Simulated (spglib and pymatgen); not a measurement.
```yaml
crystal:
  lattice:
    - [4.55445, -5.38119, 0.00000]
    - [4.55445, 5.38119, 0.00000]
    - [0.00000, 0.00000, 5.26064]
  atoms:
    - { symbol: K, position: [0.66738, 0.33262, 0.75000] }
    - { symbol: K, position: [0.33262, 0.66738, 0.25000] }
    - { symbol: Fe, position: [0.86374, 0.86374, 0.00000] }
    - { symbol: Fe, position: [0.13626, 0.13626, 0.00000] }
    - { symbol: Fe, position: [0.13626, 0.13626, 0.50000] }
    - { symbol: Fe, position: [0.86374, 0.86374, 0.50000] }
    - { symbol: S, position: [0.38583, 0.17255, 0.25000] }
    - { symbol: S, position: [0.61417, 0.82745, 0.75000] }
    - { symbol: S, position: [0.17255, 0.38583, 0.75000] }
    - { symbol: S, position: [0.82745, 0.61417, 0.25000] }
    - { symbol: S, position: [0.87080, 0.12920, 0.25000] }
    - { symbol: S, position: [0.12920, 0.87080, 0.75000] }
```

Question: Give the reciprocal lattice vectors (with 2π) and the volume of the Brillouin zone.

Answer: rows in 1/Å:
```
 0.6898  -0.5838   0.0000
 0.6898   0.5838   0.0000
 0.0000   0.0000   1.1944
```

Zone volume 0.9620 Å⁻³.

Question: Reduce the Γ-centred 6×6×6 Monkhorst–Pack mesh by symmetry and time reversal: how many points are left?

Answer: 52 of 216.

The structure is the DFT-relaxed one (GGA, GGA+U or r2SCAN) of Materials Project entry mp-22035. (spglib and pymatgen; tolerance 0.01 Å.)
